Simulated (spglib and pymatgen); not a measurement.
TmNi₄Au in F-43m

Space group F-43m (No. 216); a = 6.860 Å, b = 6.860 Å, c = 6.860 Å, α = 90.00°, β = 90.00°, γ = 90.00°

```tsv
atom	site	symmetry	x	y	z
Tm	4c	-43m	0.2500	0.2500	0.2500
Ni	16e	.3m	0.8742	0.8742	0.8742
Au	4b	-43m	0.5000	0.5000	0.5000
```

**Question.** List all atoms of the conventional cell.

**Answer.** 24 atoms, in fractional coordinates:

| atom | x | y | z |
|---|---|---|---|
| Tm | 0.2500 | 0.2500 | 0.2500 |
| Tm | 0.2500 | 0.7500 | 0.7500 |
| Tm | 0.7500 | 0.2500 | 0.7500 |
| Tm | 0.7500 | 0.7500 | 0.2500 |
| Ni | 0.1258 | 0.1258 | 0.8742 |
| Ni | 0.1258 | 0.3742 | 0.6258 |
| Ni | 0.1258 | 0.6258 | 0.3742 |
| Ni | 0.1258 | 0.8742 | 0.1258 |
| Ni | 0.3742 | 0.1258 | 0.6258 |
| Ni | 0.3742 | 0.3742 | 0.8742 |
| Ni | 0.3742 | 0.6258 | 0.1258 |
| Ni | 0.3742 | 0.8742 | 0.3742 |
| Ni | 0.6258 | 0.1258 | 0.3742 |
| Ni | 0.6258 | 0.3742 | 0.1258 |
| Ni | 0.6258 | 0.6258 | 0.8742 |
| Ni | 0.6258 | 0.8742 | 0.6258 |
| Ni | 0.8742 | 0.1258 | 0.1258 |
| Ni | 0.8742 | 0.3742 | 0.3742 |
| Ni | 0.8742 | 0.6258 | 0.6258 |
| Ni | 0.8742 | 0.8742 | 0.8742 |
| Au | 0.0000 | 0.0000 | 0.5000 |
| Au | 0.0000 | 0.5000 | 0.0000 |
| Au | 0.5000 | 0.0000 | 0.0000 |
| Au | 0.5000 | 0.5000 | 0.5000 |

The structure is the DFT-relaxed one (GGA, GGA+U or r2SCAN) of Materials Project entry mp-1077547. By spglib and pymatgen, symprec 0.01 Å.
